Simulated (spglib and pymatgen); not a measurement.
**TmTlSe2: one structure**

Space group R-3m, hexagonal axes (No. 166); a = b = 4.1112 Å, c = 23.2025 Å, α = β = 90.00°, γ = 120.00°

| atom | site | symmetry | x | y | z |
|---|---|---|---|---|---|
| Tm | 3a | -3m | 0.0000 | 0.0000 | 0.0000 |
| Tl | 3b | -3m | 0.0000 | 0.0000 | 0.5000 |
| Se | 6c | 3m | 0.0000 | 0.0000 | 0.2663 |

Q: Which reflections appear in the electron diffraction pattern down [211]?

A: one of each Friedel pair, out to 0.88 1/Å (kinematic intensities, thin crystal, no double diffraction; above 0.5 % of the strongest):

```csv
hkl,g (1/Å),d (Å),I (%)
1 -1 -1,0.284,3.519,0.9
0 1 -1,0.284,3.519,0.9
1 0 -2,0.294,3.404,12
1 -2 0,0.486,2.056,100
2 -2 -2,0.568,1.760,5.8
0 2 -2,0.568,1.760,5.8
2 0 -4,0.588,1.702,67
3 -2 -4,0.763,1.311,40
1 2 -4,0.763,1.311,40
3 -1 -5,0.774,1.292,1.8
2 1 -5,0.774,1.292,1.8
3 0 -6,0.881,1.135,4.2
```

Coordinates from mp-1067280 of the Materials Project (computed, not measured). By spglib and pymatgen, symprec 0.01 Å.
